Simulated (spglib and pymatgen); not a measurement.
```cif
data_K3Pr3Te6
_chemical_formula_sum 'K3 Pr3 Te6'
_space_group_name_H-M_alt 'R-3m :H'
_space_group_IT_number 166
_space_group_name_Hall '-R 3 2"'
_cell_length_a 4.65326
_cell_length_b 4.65326
_cell_length_c 24.55854
_cell_angle_alpha 90.000
_cell_angle_beta 90.000
_cell_angle_gamma 120.000
loop_
_atom_site_label
_atom_site_type_symbol
_atom_site_symmetry_multiplicity
_atom_site_Wyckoff_symbol
_atom_site_fract_x
_atom_site_fract_y
_atom_site_fract_z
_atom_site_occupancy
K1 K 3 b 0.00000 0.00000 0.50000 1
Pr1 Pr 3 a 0.00000 0.00000 0.00000 1
Te1 Te 6 c 0.00000 0.00000 0.26087 1
```

**Question.** Do the factor-group analysis of the Γ-point phonons.

**Answer.** Point group -3m, 4 atoms in the primitive cell, 12 modes. Γ = A1g + Eg + 3A2u + 3Eu. Acoustic: A2u + Eu. IR active: 2A2u + 2Eu. Raman active: A1g + Eg. Silent: none. (Labels as in phonopy's character tables, standard setting.)

Coordinates from mp-5273 of the Materials Project (computed, not measured). By spglib and pymatgen, symprec 0.01 Å.
